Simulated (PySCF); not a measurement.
Gas-phase reaction: SiCl2F2 + F2 ⇌ SiF4 + 2 Cl

Energies from PySCF (xtb for GFN2), thermal terms from the rigid-rotor harmonic-oscillator model, ideal gas at 1 bar. † marks an energy on the PBE0/def2-TZVP geometry and frequencies; other levels use their own. CCSD(T) freezes the core. 6-31G* has spherical d functions here. Open shells (unrestricted): Cl (multiplicity 2, electronic degeneracy 6); the rest are closed-shell singlets. GFN2 has no spin-polarisation term. Spin-orbit splitting is ignored; it lowers the true energy and changes the entropy of Cl. B3LYP is the form with VWN-RPA correlation. CCSD(T) isn't extrapolated to the basis-set limit; its ΔH°(298 K) is -241.0 kJ in def2-SVP and -248.0 kJ in def2-TZVPP. The harmonic model lacks anharmonicity and excited electronic states, which grow with temperature; levels with a mode under 35 cm⁻¹ are left out.

ΔH° and ΔS° at 298 K: B3LYP/6-31G* -230 kJ, 95 J/K; CCSD(T)/def2-SVP† -241 kJ, 95 J/K; GFN2-xTB -136 kJ, 96 J/K; HF/def2-TZVP† -447 kJ, 95 J/K.

With the heat capacities included, give log10 K (1 bar) at 1200, 1400, 1800, 2000, 2500 K from B3LYP/6-31G*, CCSD(T)/def2-SVP†, GFN2-xTB, HF/def2-TZVP†.


| T (K) | B3LYP/6-31G* | CCSD(T)/def2-SVP† | GFN2-xTB | HF/def2-TZVP† |
|---|---|---|---|---|
| 1200 | 15.1 | 15.6 | 11.0 | 24.5 |
| 1400 | 13.7 | 14.1 | 10.1 | 21.8 |
| 1800 | 11.8 | 12.1 | 9.0 | 18.1 |
| 2000 | 11.1 | 11.5 | 8.6 | 16.8 |
| 2500 | 10.0 | 10.2 | 8.0 | 14.5 |
